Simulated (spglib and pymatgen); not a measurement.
**Fe$_{2}$NiO$_{4}$ structure problem**

Space group Imma (No. 74); a = 5.8777 Å, b = 5.8814 Å, c = 8.2598 Å, α = β = γ = 90.00°

```tsv
atom	site	symmetry	x	y	z
Fe	4e	mm2	0.0000	0.7500	0.1225
Fe	4c	.2/m.	0.2500	0.2500	0.2500
Ni	4b	2/m..	0.0000	0.0000	0.5000
O	8i	.m.	0.2596	0.2500	0.0084
O	8h	m..	0.0000	0.0135	0.2523
```

Q: List the spots of the zero-order Laue zone for the beam along [011].

A: one of each Friedel pair, out to 0.92 1/Å (kinematic intensities, thin crystal, no double diffraction; above 0.5 % of the strongest):

```
hkl     g (1/Å)  d (Å)  I (%)
------  -------  -----  -----
0 1 -1    0.209  4.791    4.5
200       0.340  2.939     15
2 1 -1    0.399  2.505     35
2 -1 1    0.399  2.505     35
0 2 -2    0.417  2.395    1.5
0 3 -3    0.626  1.597     11
400       0.681  1.469    100
4 1 -1    0.712  1.405    0.7
4 -1 1    0.712  1.405    0.7
0 4 -4    0.835  1.198     20
2 4 -4    0.902  1.109    2.4
2 -4 4    0.902  1.109    2.4
4 3 -3    0.925  1.081    4.6
4 -3 3    0.925  1.081    4.6
```

The structure is the DFT-relaxed one (GGA, GGA+U or r2SCAN) of Materials Project entry mp-35596. By spglib and pymatgen, symprec 0.01 Å.
